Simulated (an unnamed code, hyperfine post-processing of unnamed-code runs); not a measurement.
# Li3Mn2SbO6: paramagnetic NMR shifts

Wanted: contact shifts and dipolar anisotropies of 7Li, 17O and 121Sb in paramagnetic Li3Mn2SbO6 at 320 K.

Calculated with the unnamed code; DFT, PBEsol+U, plane-wave PAW, default files (PAW set soft_2), collinear spin, scalar-relativistic.

Most raw output is cut from this account.

### Step 1. The structure

It takes space group C2/m (No. 12, monoclinic). Conventional cell: a = 13.283 Å, b = 3.138 Å, c = 6.354 Å, α = 90.00°, β = 102.09°, γ = 90.00°. Nearest to Sb lie 6 O at 1.94 to 2.08 Å. Nearest to Mn lie 6 O at 2.14 to 2.37 Å. Nearest to O lie 3 Li at 2.09 Å and 3 Mn at 2.14 to 2.17 Å. O has 3 Li at 2.06 to 2.40 Å and 2 Sb at 2.08 Å and 1 Mn at 2.37 Å nearest. O has 1 Sb at 1.94 Å and 2 Mn at 2.26 Å and 3 Li at 2.46 to 2.47 Å nearest. Li has 6 O at 2.06 to 2.47 Å nearest. Farther neighbours and most contacts between anions are not listed.

The cell is a computed entry of the Materials Project; it need not be the form that is stable at ambient conditions. The atoms were relaxed beforehand at this level of theory at fixed cell, with all moments parallel.

### Step 2. Saturated spin state

The hyperfine field is read from the state with all Mn moments parallel, which stands for the saturated paramagnet. A Hubbard U holds the open shell closer to the ion than the plain functional does, which changes how much spin reaches the ligands.

input.yaml reads:

```yaml
crystal:
  lattice:
    - [6.641307, -1.569162, 0.0]
    - [6.641307, 1.569162, 0.0]
    - [-1.331283, 0.0, 6.213128]
  atoms:
    - { symbol: Sb, position: [0.5, 0.5, 0.0] }
    - { symbol: Mn, position: [0.8257424663, 0.8257424663, 0.6516008018], spin: 5.0 }
    - { symbol: Mn, position: [0.1742575337, 0.1742575337, 0.3483991982], spin: 5.0 }
    - { symbol: O, position: [0.6607200286, 0.6607200286, 0.5764113029] }
    - { symbol: O, position: [0.9939525519, 0.9939525519, 0.2125125541] }
    - { symbol: O, position: [0.0060474481, 0.0060474481, 0.7874874459] }
    - { symbol: O, position: [0.3508485833, 0.3508485833, 0.913095008] }
    - { symbol: O, position: [0.3392799714, 0.3392799714, 0.4235886971] }
    - { symbol: O, position: [0.6491514167, 0.6491514167, 0.086904992] }
    - { symbol: Li, position: [0.8379036659, 0.8379036659, 0.2062585621] }
    - { symbol: Li, position: [0.1620963341, 0.1620963341, 0.7937414379] }
    - { symbol: Li, position: [0.5, 0.5, 0.5] }
magnetization:
  spin_polarized: true
kpoints:
  mp_grid: { grid: [8, 8, 4] }
scf:
  lower_state_search: "off"
  occupations: { method: fermi_dirac, width: 0.02 }
hamiltonian:
  xc: pbesol
  hubbard: [{ species: Mn, l: d, u_eff: 3 }]
output:
  efg:
    contact_densities: true
    quadrupole_moments_barn: { Sb: -0.543, Mn: 0.33, O: -0.02558, Li: -0.0401 }
  forces: false
  write_density: true
  write_potential: true
  elf: true
  volumetric_format: npy
```

The run is started by

```sh
dft run input.yaml --threads 4 --pin off --max-ram 8192MiB --backend cpu --events-out ev --progress --plain --runs-dir out
```

The job ended after 65 s (4 threads of Arm Neoverse N1, shared host; peak memory 1.3 GiB).

The cell holds 10.00 μB on 2 Mn, so S = 2.50. The contact field is B = (2μ₀/3) μB ρ_s, 7.769 T for 1 e/Å³, and A_iso = γB/(2πS) sums over all ions. The valence part leaves out the polarisation of the shells that the files keep in the core (H has none; for Li and Na most or all inner electrons count as valence):

| site | atom | atoms in cell | links to Mn | field (T) | valence part (T) | A_iso (MHz) |
| --- | --- | --- | --- | --- | --- | --- |
| Li(1) | 10 | 2 | 9 Mn through links of 78 to 85° (4), 89 to 95° (4), 160 to 167° (3) and 174° (2) | 0.172 | 0.171 | 1.14 |
| Li(2) | 12 | 1 | 6 Mn through links of 82° (4), 94° (4) and 179° (2) | 0.163 | 0.162 | 1.08 |
| O(1) | 4 | 2 | bonded to 3 Mn at 2.14 to 2.17 Å | 8.45 | 10.0 | -19.5 |
| O(2) | 5 | 2 | bonded to 1 Mn at 2.37 Å | 4.09 | 4.39 | -9.44 |
| O(3) | 7 | 2 | bonded to 2 Mn at 2.26 Å | 6.87 | 7.30 | -15.9 |
| Sb | 1 | 1 | 4 Mn through links of 94 to 101° (8) | 29.5 | 28.8 | 121 |

### Step 3. One ion reversed at a time

Above the ordering point the moments are not free: their couplings set the Weiss constant, which scales every shift. Reversing one ion measures these couplings, and shows at once how much of each shift that ion sends.

input.yaml: that of step 2 with these lines changed.

```diff
@@ -7,4 +7,4 @@
     - { symbol: Sb, position: [0.5, 0.5, 0.0] }
-    - { symbol: Mn, position: [0.8257424663, 0.8257424663, 0.6516008018], spin: 5.0 }
-    - { symbol: Mn, position: [0.1742575337, 0.1742575337, 0.3483991982], spin: 5.0 }
+    - { symbol: Mn, position: [0.8257424663, 0.8257424663, 0.6516008018], spin: -4.1 }
+    - { symbol: Mn, position: [0.1742575337, 0.1742575337, 0.3483991982], spin: 4.1 }
     - { symbol: O, position: [0.6607200286, 0.6607200286, 0.5764113029] }
@@ -33,5 +33 @@
   forces: false
-  write_density: true
-  write_potential: true
-  elf: true
-  volumetric_format: npy
```

It took 1.8 min on 4 threads; peak memory 1.4 GiB.

The parallel state has -18121.9726 eV at zero smearing. Each flip reverses one ion with all its periodic images. It gives an energy and, by half the change of the contact field, the share of that set of ions in each shift at 320 K (ppm; atoms of one site can get unlike shares):

| atom reversed | energy (eV) | change (meV) | Li(1) | Li(2) | O(1) | O(2) | O(3) | Sb |
| --- | --- | --- | --- | --- | --- | --- | --- | --- |
| Mn2 | -18122.1053 | -132.7 | -64 / 908 | 400 | 12900 / 28500 | 4710 / 15300 | 1150 / 32500 | 72200 |

In mean-field theory Θ = ΔE (S + 1) / (6 S k_B): Θ = -359 K. Couplings between an ion and its own images are missing, and in this cell images lie no farther than 1.2 times the shortest distance between magnetic ions, so couplings that may matter are lost and this Θ is not relied on. Θ = 0 is used for the shifts.

### Step 4. Cost against result

Spin transfer to the ligands hangs on how far the functional delocalises the open shell, so other levels show how much the fields depend on it.

Contact fields (T) with all moments parallel; times on 4 threads of Arm Neoverse N1, shared host. B3LYP ran on a 5×5×3 mesh, against 8×8×4 for the first row. Each level takes the cutoff that its files ask for.

| level | moment (μB) | time | Li(1) | Li(2) | O(1) | O(2) | O(3) | Sb |
| --- | --- | --- | --- | --- | --- | --- | --- | --- |
| PBEsol +U Mn 3 eV | 10.00 | 65 s | 0.172 | 0.163 | 8.45 | 4.09 | 6.87 | 29.5 |
| PBEsol (gap closed) | 9.93 | 67 s | 0.230 | 0.240 | 9.56 | 5.22 | 8.35 | 48.0 |
| r2SCAN | 10.00 | 2.8 min | 0.135 | 0.142 | 11.5 | 4.81 | 8.39 | 38.8 |
| B3LYP | 10.00 | 5.6 min | 0.130 | 0.122 | 9.94 | 3.77 | 7.14 | 24.9 |

### Step 5. Scaling to the paramagnet

The shift is δ = B · g μB (S + 1) / (3 k_B (T − Θ)) with g = 2; at 320 K and Θ = 0 K one tesla gives 4898 ppm. The anisotropy is a sum over point dipoles on the Mn ions, scaled alike; on atoms bound to Mn, spin in their own p shell adds an anisotropy that this leaves out.

| site | nucleus | δ_iso (ppm) | with the calculated Θ | reduced anisotropy (ppm) | asymmetry |
| --- | --- | --- | --- | --- | --- |
| Li(1) | 7Li | 844 | 398 | 2870 | 0.08 |
| Li(2) | 7Li | 800 | 377 | 3980 | 0.53 |
| O(1) | 17O | 41400 | 19500 | -1640 | 0.31 |
| O(2) | 17O | 20000 | 9430 | 3900 | 0.07 |
| O(3) | 17O | 33700 | 15900 | -4190 | 0.43 |
| Sb | 121Sb | 144000 | 68000 | 3090 | 0.30 |

The reduced anisotropy is δ_zz − δ_iso, with zz the principal value farthest from δ_iso. The Weiss constant adds its own doubt: exchange couplings from semilocal functionals with a U can miss even their sign, and a Θ lower by 100 K would lower every shift by 24 %.

7Li MAS at 9.4 T (155.6 MHz), 62.5 kHz, 320 K; contact and dipolar shift alone, no orbital or quadrupolar part; the isotropic lines and the strongest sidebands, 30 of 34 lines. NMR lines, with heights relative to the strongest:

| position (ppm) | label | intensity |
| --- | --- | --- |
| -2012.9 | Li(2) -7 | 7.5 |
| -1611.1 | Li(2) -6 | 15 |
| -1209.3 | Li(2) -5 | 20 |
| -1164.9 | Li(1) -5 | 6.4 |
| -807.5 | Li(2) -4 | 20 |
| -763.1 | Li(1) -4 | 30 |
| -405.7 | Li(2) -3 | 24 |
| -361.3 | Li(1) -3 | 95 |
| -3.9 | Li(2) -2 | 25 |
| 40.5 | Li(1) -2 | 100 |
| 397.8 | Li(2) -1 | 22 |
| 442.3 | Li(1) -1 | 60 |
| 799.6 | Li(2) centre | 19 |
| 844.1 | Li(1) centre | 22 |
| 1201.4 | Li(2) +1 | 11 |
| 1245.9 | Li(1) +1 | 38 |
| 1603.2 | Li(2) +2 | 13 |
| 1647.7 | Li(1) +2 | 42 |
| 2005.0 | Li(2) +3 | 15 |
| 2049.4 | Li(1) +3 | 18 |
| 2406.8 | Li(2) +4 | 9.3 |
| 2451.2 | Li(1) +4 | 41 |
| 2808.6 | Li(2) +5 | 10 |
| 2853.0 | Li(1) +5 | 30 |
| 3210.4 | Li(2) +6 | 12 |
| 3254.8 | Li(1) +6 | 20 |
| 3612.2 | Li(2) +7 | 13 |
| 3656.6 | Li(1) +7 | 8.9 |
| 4014.0 | Li(2) +8 | 10 |
| 4415.7 | Li(2) +9 | 5.7 |

121Sb MAS at 9.4 T (96.4 MHz), 62.5 kHz, 320 K; contact and dipolar shift alone, no orbital or quadrupolar part; lines under 1.5 % of the strongest are left out. NMR lines, with heights relative to the strongest:

| position (ppm) | label | intensity |
| --- | --- | --- |
| 141735.5 | Sb -4 | 5.4 |
| 142383.8 | Sb -3 | 23 |
| 143032.2 | Sb -2 | 83 |
| 143680.5 | Sb -1 | 100 |
| 144328.8 | Sb centre | 55 |
| 144977.2 | Sb +1 | 20 |
| 145625.5 | Sb +2 | 53 |
| 146273.8 | Sb +3 | 35 |
| 146922.2 | Sb +4 | 20 |
| 147570.5 | Sb +5 | 7.0 |
| 148218.8 | Sb +6 | 2.0 |

### Step 6. A run that failed

One trial run was spoilt on purpose (a misspelt key).

input.yaml: that of step 3 with these lines changed.

```diff
@@ -7,4 +7,4 @@
     - { symbol: Sb, position: [0.5, 0.5, 0.0] }
-    - { symbol: Mn, position: [0.8257424663, 0.8257424663, 0.6516008018], spin: -4.1 }
-    - { symbol: Mn, position: [0.1742575337, 0.1742575337, 0.3483991982], spin: 4.1 }
+    - { symbol: Mn, position: [0.8257424663, 0.8257424663, 0.6516008018], spin: 5.0 }
+    - { symbol: Mn, position: [0.1742575337, 0.1742575337, 0.3483991982], spin: 5.0 }
     - { symbol: O, position: [0.6607200286, 0.6607200286, 0.5764113029] }
@@ -23,4 +23,5 @@
 scf:
-  lower_state_search: "off"
+  lower_state_searc: "off"
   occupations: { method: fermi_dirac, width: 0.02 }
+  max_iter: 100
 hamiltonian:
@@ -32,2 +33,2 @@
     quadrupole_moments_barn: { Sb: -0.543, Mn: 0.33, O: -0.02558, Li: -0.0401 }
-  forces: false
+  forces: true
```

Wall time 0.03 s (4 threads); peak memory 0.021 GiB.

The program refused it. It gives no fields.

### Step 7. Results

| Quantity | Value |
| --- | --- |
| spin of Mn | 2.50 |
| Weiss constant, mean field (rough, not used) | -359 K |
| 7Li contact shift at 320 K, Θ = 0 K | 844, 800 ppm |
| 17O contact shift at 320 K, Θ = 0 K | 41400, 20000, 33700 ppm |
| 121Sb contact shift at 320 K, Θ = 0 K | 144000 ppm |

In words: At 320 K the Mn moments shift 7Li on Li(1) by 844 ppm, 7Li on Li(2) by 800 ppm, 17O on O(1) by 41400 ppm, 17O on O(2) by 20000 ppm, 17O on O(3) by 33700 ppm and 121Sb on Sb by 144000 ppm, scaled with a pure Curie law. No measured Weiss constant is at hand, and the one from single flips is too rough to scale with, so the shifts are given for a pure Curie law; the couplings found are strong, so their size is uncertain by a factor of two or more. The calculated Θ of -359 K would multiply them by 0.47. Over the levels shown that keep the moment and carry no mark, the field at Li(1) runs from 0.130 T (B3LYP) to 0.172 T (PBEsol +U Mn 3 eV). 1 further run of this session (trial settings, or flips that did not finish) is not shown. All this holds only well above the ordering temperature and the strongest exchange, neither of which is computed. The orbital (chemical) shift and the pseudocontact shift from g anisotropy are not included. Couplings this strong may order the moments above this temperature, where no paramagnetic shift is seen. For anions bound to the magnetic ion the point-dipole anisotropy lacks the spin in their own p orbitals, and their lines are broad and relax fast. The dipole sum is for a spherical crystallite; bulk susceptibility, which broadens real lines, and quadrupolar couplings are left out.

[Logs are printed without paths, hosts, clocks, repeated set-up lines and the standing remarks that a program may print on its own settings, such as how far it seeks lower states.]

[Hosts, paths, dates, database ids (printed as entryN), source tags and the programs' standing remarks are cut or masked in the printed files.]
